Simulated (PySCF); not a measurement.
Gas-phase reaction: 4 SnCl3 + 3 F ⇌ SnF3 + 3 SnCl4

Method: PySCF energies plus ideal-gas RRHO corrections (1 bar). † marks an energy on the PBE0/def2-TZVP geometry and frequencies. MP2 and CCSD(T) freeze the core. Open shells (unrestricted): SnCl3 (multiplicity 2), F (multiplicity 2, electronic degeneracy 6), SnF3 (multiplicity 2); the rest are closed-shell singlets. Spin-orbit splitting is ignored; it lowers the true energy and changes the entropy of F. Sn: scalar-relativistic def2 core potential, no spin-orbit coupling. SnCl3, SnF3: computed as isolated molecules; such fragments, hydroxides, amides, oligomers or adducts are transient or little studied in the gas. MP2 isn't extrapolated to the basis-set limit; its ΔH°(298 K) is -1358.6 kJ in def2-SVP and -1431.1 kJ in def2-TZVPP. CCSD(T) isn't extrapolated to the basis-set limit. The harmonic model lacks anharmonicity and excited electronic states, which grow with temperature; levels with a mode under 35 cm⁻¹ are left out. Soft modes under 120 cm⁻¹ make the harmonic entropy rough for SnCl3, SnCl4.

ΔH° and ΔS° at 298 K: BLYP/def2-TZVP† -1247 kJ, -467 J/K; CCSD(T)/def2-SVP† -1253 kJ, -467 J/K; M06-2X/def2-TZVP† -1324 kJ, -467 J/K; MP2/def2-SVP† -1359 kJ, -467 J/K.

Q: With the heat capacities included, give log10 K (1 bar) at 800, 1000, 1400, 1600, 2000 K from BLYP/def2-TZVP†, CCSD(T)/def2-SVP†, M06-2X/def2-TZVP†, MP2/def2-SVP†.

A: 
```
T (K)  BLYP/def2-TZVP†  CCSD(T)/def2-SVP†  M06-2X/def2-TZVP†  MP2/def2-SVP†
-----  ---------------  -----------------  -----------------  -------------
800               57.1               57.5               62.1           64.3
1000              40.8               41.1               44.8           46.6
1400              22.3               22.5               25.1           26.4
1600              16.5               16.7               19.0           20.2
2000               8.5                8.6               10.5           11.4
```
